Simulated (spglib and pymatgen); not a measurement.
```
FeSi2
1.0
    2.67941     0.00000     0.00000
    0.00000     2.67941     0.00000
    0.00000     0.00000     5.10487
Fe Si
1 2
Direct
  0.00000   0.00000   0.00000
  0.50000   0.50000   0.72860
  0.50000   0.50000   0.27140
```

Task: Give the reciprocal lattice vectors (with 2π) and the volume of the Brillouin zone.

Result: rows in 1/Å:
```
2.3450  0.0000  0.0000
0.0000  2.3450  0.0000
0.0000  0.0000  1.2308
```

Zone volume 6.768 Å⁻³.

Task: Reduce the Γ-centred 12×12×7 Monkhorst–Pack mesh by symmetry and time reversal: how many points are left?

Result: 112 of 1008.

Structure: Materials Project mp-20738, relaxed with DFT. Analysis: spglib and pymatgen, 0.01 Å.
